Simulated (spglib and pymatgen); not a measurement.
Total pair distribution g(r) of the ideal crystal, all pairs weighted alike, broadened by a Gaussian of σ = 0.08 Å:

(r (Å), g(r)): (2.4, 0.00); (2.5, 0.13); (2.6, 1.58); (2.7, 4.05); (2.8, 2.21); (2.9, 0.26); (3.0, 0.01); (3.1, 0.00); (3.2, 0.00); (3.3, 0.00); (3.4, 0.02); (3.5, 0.34); (3.6, 1.44); (3.7, 2.62); (3.8, 5.26); (3.9, 4.07); (4.0, 1.74); (4.1, 0.89); (4.2, 0.14); (4.3, 0.00); (4.4, 0.00); (4.5, 0.13); (4.6, 1.06); (4.7, 1.86); (4.8, 0.85); (4.9, 0.20); (5.0, 0.02); (5.1, 0.00); (5.2, 0.07); (5.3, 0.78); (5.4, 2.00); (5.5, 1.35); (5.6, 0.30); (5.7, 0.39); (5.8, 0.62); (5.9, 0.62); (6.0, 1.72)

### Question
Pick the candidate that matches the pair distribution.
A. CsGeCl3, R3m, hexagonal axes (No. 160), a = b = 7.6936 Å, c = 9.5349 Å, α = β = 90.00°, γ = 120.00°
B. CsCaBr3, Pm-3m (No. 221), a = b = c = 5.7087 Å, α = β = γ = 90.00°
C. Cs2MnCl4, I4/mmm (No. 139), a = b = 5.1402 Å, c = 16.9905 Å, α = β = γ = 90.00°
D. CsCaCl3, I4/mcm (No. 140), a = b = 7.6264 Å, c = 10.9020 Å, α = β = γ = 90.00°

### Answer
D, CsCaCl3, I4/mcm (No. 140), a = b = 7.6264 Å, c = 10.9020 Å, α = β = γ = 90.00°

Other candidates: CsGeCl3, DFT-relaxed, Materials Project mp-22988; CsCaBr3, DFT-relaxed, Materials Project mp-30056; Cs2MnCl4, DFT-relaxed, Materials Project mp-1025252.

The structure is the DFT-relaxed one (GGA, GGA+U or r2SCAN) of Materials Project entry mp-1206863. Analysis: spglib and pymatgen, 0.01 Å.
